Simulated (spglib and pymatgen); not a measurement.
LaGe: orthorhombic, a = 8.5163 Å, b = 4.1474 Å, c = 6.1092 Å, α = 90.00°, β = 90.00°, γ = 90.00°.

Give the spacings of the planes (201) and (230) and the angle between them.

d(201) = 3.493 Å, d(230) = 1.315 Å, angle between normals 75.3°; both lie in the zone [-3 2 6].

Compute d for (-1 1 0) and (011) and their interplanar angle.

d(-1 1 0) = 3.729 Å, d(011) = 3.431 Å, angle between normals 41.9°; both lie in the zone [1 1 -1].

Give the spacings of the planes (2 0 -1) and (301) and the angle between them.

d(2 0 -1) = 3.493 Å, d(301) = 2.574 Å, angle between normals 59.8°; both lie in the zone [0 -1 0].

Coordinates from mp-21345 of the Materials Project (computed, not measured). (spglib and pymatgen; tolerance 0.01 Å.)
